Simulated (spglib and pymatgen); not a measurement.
## Ce₂(GeO₃)₃: one structure

```cif
data_Ce4Ge6O18
_chemical_formula_sum 'Ce4 Ge6 O18'
_space_group_name_H-M_alt 'P-1'
_space_group_IT_number 2
_space_group_name_Hall '-P 1'
_cell_length_a 5.77182
_cell_length_b 7.76788
_cell_length_c 8.79520
_cell_angle_alpha 107.338
_cell_angle_beta 108.489
_cell_angle_gamma 91.488
loop_
_atom_site_label
_atom_site_type_symbol
_atom_site_symmetry_multiplicity
_atom_site_Wyckoff_symbol
_atom_site_fract_x
_atom_site_fract_y
_atom_site_fract_z
_atom_site_occupancy
Ce1 Ce 2 i 0.13240 0.19690 0.21830 1
Ce2 Ce 2 i 0.19020 0.81840 0.41760 1
Ge1 Ge 2 i 0.23740 0.51320 0.00230 1
Ge2 Ge 2 i 0.42780 0.07430 0.85240 1
Ge3 Ge 2 i 0.33550 0.48610 0.65790 1
O1 O 2 i 0.71230 0.00670 0.00100 1
O2 O 2 i 0.01010 0.67690 0.04420 1
O3 O 2 i 0.53160 0.67280 0.04560 1
O4 O 2 i 0.12650 0.51650 0.77450 1
O5 O 2 i 0.60230 0.31600 0.38360 1
O6 O 2 i 0.11910 0.01220 0.69370 1
O7 O 2 i 0.35170 0.53790 0.23800 1
O8 O 2 i 0.58120 0.02880 0.69190 1
O9 O 2 i 0.17420 0.28730 0.49870 1
```

With the formal charges Ce +3, Ge +4, O -2, give the electrostatic site potentials and the Ewald energy per formula unit.

Ewald energy -576.22 eV per Ce2(GeO3)3 (-55597 kJ/mol). Potentials: Ce (2i at 0.132, 0.197, 0.218) -29.66 V, Ce (2i at 0.190, 0.818, 0.418) -31.55 V, Ge (2i at 0.237, 0.513, 0.002) -42.43 V, Ge (2i at 0.428, 0.074, 0.852) -44.84 V, Ge (2i at 0.336, 0.486, 0.658) -44.25 V, O (2i at 0.712, 0.007, 0.001) 24.80 V, O (2i at 0.010, 0.677, 0.044) 25.08 V, O (2i at 0.532, 0.673, 0.046) 29.85 V, O (2i at 0.126, 0.516, 0.774) 27.31 V, O (2i at 0.602, 0.316, 0.384) 23.66 V, O (2i at 0.119, 0.012, 0.694) 20.60 V, O (2i at 0.352, 0.538, 0.238) 27.21 V, O (2i at 0.581, 0.029, 0.692) 20.40 V, O (2i at 0.174, 0.287, 0.499) 22.46 V (zero of potential: the cell average). This is the point-charge term alone, without repulsion, polarisation or covalency.

The structure is the DFT-relaxed one (GGA, GGA+U or r2SCAN) of Materials Project entry mp-697672. (spglib and pymatgen; tolerance 0.01 Å.)
